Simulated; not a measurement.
**Optical spectrum of LiF (Griceite) with electron-hole interaction**

It takes space group Fm-3m (No. 225, cubic). Conventional cell: a = 4.028 Å, b = 4.028 Å, c = 4.028 Å, α = 90.00°, β = 90.00°, γ = 90.00°. Nearest to Li lie 6 F at 2.01 Å. Nearest to F lie 6 Li at 2.01 Å. Farther neighbours and most contacts between anions are not listed.

```
Li F
1.0
     0.00000    2.01400    2.01400
     2.01400    0.00000    2.01400
     2.01400    2.01400    0.00000
Li F
1 1
Direct
  0.00000 0.00000 0.00000
  0.50000 0.50000 0.50000
```

```
method                                                         : Bethe-Salpeter equation with static RPA screening on PBE, plane waves, PAW; PAW set soft_1 (and 1 further level or step)
program                                                        : unnamed code
settings of one run                                            : cutoff 420 eV, 8×8×8 k-mesh, PAW set soft 1, empty bands 26, screening cutoff 150 eV, screening godby needs, QP bands (v1, c1), BSE transition bands (v3, c2), BSE QP source scissors, BSE spin both, BSE broadening 0.15 eV, BSE e max 19 eV, BSE de 0.1 eV, BSE n excitons 12, BSE scissors 4.311 eV
cost                                                           : 2 runs, 23 s in all on 1 × NVIDIA H100 80GB HBM3 (shared by 6 runs) with 3 threads of AMD EPYC 7R13 (Zen 3), shared host (the runs of this entry)
notes                                                          : The cell and positions come from the Crystallography Open Database and are kept as given unless a step says otherwise. Averaged over the axes and within the window, the tallest peak of ε₂ lies at 16.0 eV without the electron-hole interaction and at 11.3 eV with it (not always the same feature), and its height goes from 3.7 to 9.8; the share of the area under ε₂ that lies below the direct gap goes from 2 % (broadening alone) to 59 %. One cell of this mesh carries a screened Coulomb term of about 1.02 eV (Madelung constant of a cube times e² over ε∞ and the supercell’s size), and the binding is 2.1 times that, so the term does not set it; [rest of the remark cut]
direct gap of the transition levels                            : 13.406 eV
lowest singlet exciton                                         : 11.254 eV
binding of the lowest state below the direct gap               : 2.152 eV
first strong exciton (over a fiftieth of the strongest listed) : 11.254 eV
lowest triplet exciton                                         : 10.890 eV
BSE settings                                                   : 8×8×8 mesh, bands v3 to c2, scissors 4.311 eV, screening to 150 eV, broadening 0.15 eV
known limits                                                   : not at the basis limit
```

The lowest singlet lies at 11.254 eV, 2.152 eV below the direct gap of 13.406 eV and is bright. The lowest triplet lies 364 meV below the lowest singlet; electron-hole exchange lifts the singlet.

[Paths, hosts, dates, memory and timing lines, banners, echoed tables and standing remarks are left out of the program output.]

[Logs are printed without paths, hosts, clocks, repeated set-up lines and the standing remarks that a program may print on its own settings, such as how far it seeks lower states.]

[Runs of the session that timed out or met a known fault of the program may be left out.]

[Cells called generated may have been cut or substituted from an entry of the Crystallography Open Database or the Materials Project.]

[Hosts, paths, dates, database ids (printed as entryN), source tags and the programs' standing remarks are cut or masked in the printed files.]
